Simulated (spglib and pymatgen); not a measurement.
Space group P6₃/mcm (No. 193); a = b = 8.4602 Å, c = 6.4739 Å, α = β = 90.00°, γ = 120.00°

```
atom  site  symmetry       x       y       z
----  ----  --------  ------  ------  ------
Dy      4d       3.2  0.3333  0.6667  0.0000
Dy      6g       m2m  0.2203  0.2203  0.2500
Ge      6g       m2m  0.5905  0.5905  0.2500
C       2b      -3.m  0.0000  0.0000  0.0000
```

In the conventional cell, repeated periodically, the Ge atom at (0.5905, 0.5905, 0.2500) of the first cell is removed; no atom relaxes.

### Question
Give the symmetry of the changed crystal and its independent sites.

### Answer
Orthorhombic, point group mm2 (order 4, from 24), Pearson symbol oS34. Geometry alone; nothing is said of energy. Sites in one of the equivalent settings:

Space group Amm2 (No. 38); a = 6.4739 Å, b = 14.6536 Å, c = 8.4602 Å, α = β = γ = 90.00°

| atom | site | symmetry | x | y | z |
|---|---|---|---|---|---|
| Dy | 8f | 1 | 0.2500 | 0.3333 | 0.0000 |
| Dy | 2b | mm2 | 0.5000 | 0.5000 | 0.2797 |
| Dy | 2a | mm2 | 0.0000 | 0.0000 | 0.2203 |
| Dy | 4d | m.. | 0.0000 | 0.3898 | 0.3898 |
| Dy | 4e | m.. | 0.5000 | 0.1102 | 0.1102 |
| Ge | 2b | mm2 | 0.5000 | 0.5000 | 0.9095 |
| Ge | 4d | m.. | 0.0000 | 0.2047 | 0.2047 |
| Ge | 4e | m.. | 0.5000 | 0.2953 | 0.2953 |
| C | 4c | .m. | 0.2500 | 0.0000 | 0.0000 |

The structure is the DFT-relaxed one (GGA, GGA+U or r2SCAN) of Materials Project entry mp-1106133. Worked out with spglib and pymatgen to 0.01 Å.
